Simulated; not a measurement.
Process, species as SMILES: CCC[C@H](C)O -> CCC[C](C)O + H atom (the C-H bond at the site shown breaks; other sites are not compared here)
Geometries: B3LYP-D3(BJ)/def2-TZVP minima from the program, one conformer each, not searched for the lowest.

Quantity: bond dissociation energy (electronic energy difference), in kcal/mol. Valence correlation only, unless marked. UHF or UKS for open shells. Spin-orbit coupling is left out. No relativistic terms. CBS marks a two-point X^-3 extrapolation of the correlation energy; Hartree-Fock from the larger set. [CCSD(T)-MP2]/basis is that difference in the basis named.

RI-MP2/CBS(cc-pVTZ,cc-pVQZ)+[CCSD(T)-MP2]/cc-pVTZ gives 102.3 kcal/mol.

Task: Another calculation gave 96.8 kcal/mol. Which level was it?
(A) revPBE/def2-TZVPD
(B) wB97M-V/def2-TZVPD
(C) B3LYP/def2-TZVPD
(D) SVWN5/def2-TZVPD

Result: C, B3LYP/def2-TZVPD. The others give 104.8 (SVWN5), 92.1 (revPBE), 100.1 (wB97M-V) kcal/mol.
